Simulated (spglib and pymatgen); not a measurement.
Space group C2/m (No. 12); a = 15.969 Å, b = 3.777 Å, c = 9.778 Å, α = 90.00°, β = 117.92°, γ = 90.00°

```json
[
 {"atom": "Gd", "site": "4i", "symmetry": "m", "x": "0.0248", "y": "0.5000", "z": "0.3306"},
 {"atom": "Gd", "site": "4i", "symmetry": "m", "x": "0.2236", "y": "0.0000", "z": "0.3259"},
 {"atom": "Ti", "site": "2a", "symmetry": "2/m", "x": "0.0000", "y": "0.0000", "z": "0.0000"},
 {"atom": "Se", "site": "4i", "symmetry": "m", "x": "0.1155", "y": "0.0000", "z": "0.6318"},
 {"atom": "Se", "site": "4i", "symmetry": "m", "x": "0.1215", "y": "0.5000", "z": "0.0161"},
 {"atom": "O", "site": "4i", "symmetry": "m", "x": "0.3171", "y": "0.0000", "z": "0.5900"},
 {"atom": "O", "site": "4i", "symmetry": "m", "x": "0.0516", "y": "0.0000", "z": "0.2206"}
]
```

Decompose the zone-centre vibrations into irreducible representations and say which are IR or Raman active.

Point group 2/m, 13 atoms in the primitive cell, 39 modes. Γ = 12Ag + 6Bg + 7Au + 14Bu. Acoustic: Au + 2Bu. IR active: 6Au + 12Bu. Raman active: 12Ag + 6Bg. Silent: none. (Labels as in phonopy's character tables, standard setting.)

Structure: Materials Project mp-554519, relaxed with DFT. Analysis: spglib and pymatgen, 0.01 Å.
